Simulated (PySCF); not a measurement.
Gas-phase reaction: SnH4 + 2 Cl2 = SnCl4 + 4 H

Computed with PySCF (xtb for GFN2) and rigid-rotor harmonic-oscillator thermochemistry at 1 bar. † marks an energy on the PBE0/def2-TZVP geometry and frequencies; other levels use their own. Open shells (unrestricted): H (multiplicity 2); the rest are closed-shell singlets. GFN2 has no spin-polarisation term. Sn: scalar-relativistic def2 core potential, no spin-orbit coupling. The harmonic model lacks anharmonicity and excited electronic states, which grow with temperature; levels with a mode under 35 cm⁻¹ are left out. Soft modes under 120 cm⁻¹ make the harmonic entropy rough for SnCl4.

ΔH° and ΔS° at 298 K: GFN2-xTB 558 kJ, 168 J/K; HF/def2-TZVP† -7 kJ, 153 J/K; PBE0/def2-QZVP† 209 kJ, 153 J/K.

Question: With the heat capacities included, give log10 K (1 bar) at 1000, 1200, 1400, 1600, 2500 K from GFN2-xTB, HF/def2-TZVP†, PBE0/def2-QZVP†.

Answer: 
| T (K) | GFN2-xTB | HF/def2-TZVP† | PBE0/def2-QZVP† |
|---|---|---|---|
| 1000 | -19.0 | 9.7 | -1.6 |
| 1200 | -13.9 | 9.9 | 0.5 |
| 1400 | -10.2 | 10.1 | 2.1 |
| 1600 | -7.4 | 10.3 | 3.2 |
| 2500 | -0.3 | 10.8 | 6.2 |
